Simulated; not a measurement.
A series of runs on BaF₂ (P2_1/c, 12 atoms in the cell)

```
BaF2
1.0
    6.30044     0.00000     0.00000
    0.00000     6.37518     0.00000
   -1.04330     0.00000     6.42026
Ba F
4 8
Direct
  0.27540   0.03950   0.20830
  0.72460   0.53950   0.29170
  0.72460   0.96050   0.79170
  0.27540   0.46050   0.70830
  0.07000   0.33170   0.34470
  0.93000   0.83170   0.15530
  0.93000   0.66830   0.65530
  0.07000   0.16830   0.84470
  0.44960   0.75690   0.47920
  0.55040   0.25690   0.02080
  0.55040   0.24310   0.52080
  0.44960   0.74310   0.97920
```

Base run A: LDA (PW92), default PAW files made with PBE, self-consistent single point.

Its settings: basis.ecutwfc = 420 eV; kpoints.mp_grid.grid = 4 3 3; kpoints.mp_grid.shift = 0.5 0.5 0.5; hamiltonian.xc = lda; hamiltonian.pseudopotentials = {kind: paw} (the program's default PAW files); scf.occupations.method = gaussian; scf.occupations.width = 0.272 eV.

The starting cell was generated: these elements placed on a structure prototype, without a prior relaxation; it need not be a known phase or ordering of this composition. Its lattice was rescaled by a random factor within 2.5 % of one. In the base run, with a pressure of about -3 GPa the cell is away from its equilibrium volume at this level. The program's pressure includes its estimate of the finite-basis (Pulay) stress. The shifted mesh does not hold Γ, so a gap read on it misses any band edge there.

ΔF is the free energy per atom less that of run A. 

The first pressure column holds the program's estimate of the finite-basis (Pulay) stress, which hides part of the cutoff error; the other is without it.

In some runs the Pulay estimate is large (up to 78 GPa), a sign of a cutoff far from converged.

```json
[
 {"run": "A", "change": "base", "ΔF (meV/atom)": "0.00", "pressure (GPa)": "-3.08", "largest force (eV/Å)": "0.258", "gap on the mesh (eV)": "6.608", "pressure at a fixed set of plane waves (GPa)": "-3.61"},
 {"run": "B", "change": "lattice scaled by 0.97", "ΔF (meV/atom)": "-6.7", "pressure (GPa)": "2.42", "largest force (eV/Å)": "0.471", "gap on the mesh (eV)": "6.842", "pressure at a fixed set of plane waves (GPa)": "1.84"},
 {"run": "C", "change": "lattice scaled by 0.97; basis.ecutwfc: 420 eV → 250 eV", "ΔF (meV/atom)": "2073.2", "pressure (GPa)": "2.52", "largest force (eV/Å)": "0.540", "gap on the mesh (eV)": "6.876", "pressure at a fixed set of plane waves (GPa)": "-75.40"},
 {"run": "D", "change": "lattice scaled by 0.985", "ΔF (meV/atom)": "-11.4", "pressure (GPa)": "-0.65", "largest force (eV/Å)": "0.330", "gap on the mesh (eV)": "6.732", "pressure at a fixed set of plane waves (GPa)": "-1.21"},
 {"run": "E", "change": "lattice scaled by 0.985; basis.ecutwfc: 420 eV → 250 eV", "ΔF (meV/atom)": "2061.1", "pressure (GPa)": "-0.56", "largest force (eV/Å)": "0.323", "gap on the mesh (eV)": "6.753", "pressure at a fixed set of plane waves (GPa)": "-74.70"},
 {"run": "F", "change": "lattice scaled by 1.015", "ΔF (meV/atom)": "25.0", "pressure (GPa)": "-4.98", "largest force (eV/Å)": "0.272", "gap on the mesh (eV)": "6.472", "pressure at a fixed set of plane waves (GPa)": "-5.49"},
 {"run": "G", "change": "lattice scaled by 1.015; basis.ecutwfc: 420 eV → 250 eV", "ΔF (meV/atom)": "2095.5", "pressure (GPa)": "-4.96", "largest force (eV/Å)": "0.200", "gap on the mesh (eV)": "6.481", "pressure at a fixed set of plane waves (GPa)": "-72.50"},
 {"run": "H", "change": "lattice scaled by 1.03", "ΔF (meV/atom)": "61.3", "pressure (GPa)": "-6.45", "largest force (eV/Å)": "0.284", "gap on the mesh (eV)": "6.323", "pressure at a fixed set of plane waves (GPa)": "-6.94"},
 {"run": "I", "change": "lattice scaled by 1.03; basis.ecutwfc: 420 eV → 250 eV", "ΔF (meV/atom)": "2137.8", "pressure (GPa)": "-6.27", "largest force (eV/Å)": "0.219", "gap on the mesh (eV)": "6.343", "pressure at a fixed set of plane waves (GPa)": "-71.16"},
 {"run": "J", "change": "basis.ecutwfc: 420 eV → 250 eV", "ΔF (meV/atom)": "2074.6", "pressure (GPa)": "-2.90", "largest force (eV/Å)": "0.232", "gap on the mesh (eV)": "6.605", "pressure at a fixed set of plane waves (GPa)": "-73.84"}
]
```

Run I against A: The free energy goes up by 2.14 eV/atom, the pressure goes from -3.08 to -6.27 GPa, the largest force goes from 0.258 to 0.219 eV/Å and the gap on the mesh goes from 6.608 to 6.343 eV.

Run J against A: The free energy goes up by 2.07 eV/atom, the pressure goes from -3.08 to -2.90 GPa, the largest force goes from 0.258 to 0.232 eV/Å and the gap on the mesh hardly changes (6.608 to 6.605 eV).

Run F against A: The free energy goes up by 25.0 meV/atom, the pressure goes from -3.08 to -4.98 GPa, the largest force goes from 0.258 to 0.272 eV/Å and the gap on the mesh goes from 6.608 to 6.472 eV.

Keys are those of the program.
